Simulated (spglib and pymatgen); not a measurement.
## KZrCuS$_{3}$: one structure

This cell was written in a non-standard basis with a shifted origin.

```
KZrCuS3
1.0
   -1.87670    -7.05454     0.00000
   -1.87670    -7.05454    -9.80711
    3.75339     0.00000     9.80711
Cu K S Zr
2 2 6 2
Direct
  0.85234   0.84220   0.00459
  0.41932   0.40918   0.07157
  0.13086   0.12072   0.28311
  0.14080   0.13066   0.79305
  0.44941   0.43927   0.60166
  0.70176   0.30148   0.15894
  0.96004   0.55976   0.91722
  0.56990   0.94990   0.91722
  0.82225   0.81211   0.47450
  0.31162   0.69162   0.15894
  0.63583   0.12569   0.53808
  0.13583   0.62569   0.53808
```

What is the symmetry of this crystal? Give space group, standard cell and sites.

Orthorhombic, point group mmm, Pearson symbol oS24; the primitive cell holds 12 atoms. Sites, in one of the equivalent choices of origin:

Space group Cmcm (No. 63); a = 3.753 Å, b = 14.109 Å, c = 9.807 Å, α = β = γ = 90.00°

| atom | site | symmetry | x | y | z |
|---|---|---|---|---|---|
| K | 4c | m2m | 0.0000 | 0.7450 | 0.2500 |
| Zr | 4a | 2/m.. | 0.0000 | 0.0000 | 0.0000 |
| Cu | 4c | m2m | 0.0000 | 0.4665 | 0.2500 |
| S | 4c | m2m | 0.0000 | 0.0636 | 0.2500 |
| S | 8f | m.. | 0.0000 | 0.3791 | 0.0549 |

The structure is the DFT-relaxed one (GGA, GGA+U or r2SCAN) of Materials Project entry mp-9317. Analysis: spglib and pymatgen, 0.01 Å.
